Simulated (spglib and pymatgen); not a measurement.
Simulated powder pattern, Co Kα, λ = 1.79026 Å (kinematic, ideal powder, no thermal factors, no anomalous dispersion; the 14 strongest lines at most, above 1 %, up to 2θ = 90°):

```json
[
 {"2θ (°)": "29.64", "I/Imax (%)": "100"},
 {"2θ (°)": "37.30", "I/Imax (%)": "59"},
 {"2θ (°)": "48.35", "I/Imax (%)": "81"},
 {"2θ (°)": "53.78", "I/Imax (%)": "29"},
 {"2θ (°)": "54.64", "I/Imax (%)": "50"},
 {"2θ (°)": "59.94", "I/Imax (%)": "2.5"},
 {"2θ (°)": "60.74", "I/Imax (%)": "3.2"},
 {"2θ (°)": "62.61", "I/Imax (%)": "24"},
 {"2θ (°)": "75.20", "I/Imax (%)": "16"},
 {"2θ (°)": "76.63", "I/Imax (%)": "6.9"},
 {"2θ (°)": "79.53", "I/Imax (%)": "7.8"},
 {"2θ (°)": "80.24", "I/Imax (%)": "27"},
 {"2θ (°)": "87.09", "I/Imax (%)": "15"},
 {"2θ (°)": "88.48", "I/Imax (%)": "11"}
]
```

To which candidate does the pattern belong?
A) Si3Os2, Pbcn (No. 60), a = 11.1951 Å, b = 8.9656 Å, c = 5.5978 Å, α = β = γ = 90.00°
B) TaOs3, P6₃/mmc (No. 194), a = b = 5.5813 Å, c = 4.4458 Å, α = β = 90.00°, γ = 120.00°
C) Tc3Os, P-6m2 (No. 187), a = b = 2.7431 Å, c = 8.7192 Å, α = β = 90.00°, γ = 120.00°
D) SiO2, Fddd, origin choice 1 (No. 70), a = 4.7192 Å, b = 9.4325 Å, c = 14.7256 Å, α = β = γ = 90.00°

A, Si3Os2, Pbcn (No. 60), a = 11.1951 Å, b = 8.9656 Å, c = 5.5978 Å, α = β = γ = 90.00°

Other candidates: Tc3Os, DFT-relaxed, Materials Project mp-1217407; SiO2, DFT-relaxed, Materials Project mp-555483; TaOs3, DFT-relaxed, Materials Project mp-1187248.

The structure is the DFT-relaxed one (GGA, GGA+U or r2SCAN) of Materials Project entry mp-16608. By spglib and pymatgen, symprec 0.01 Å.
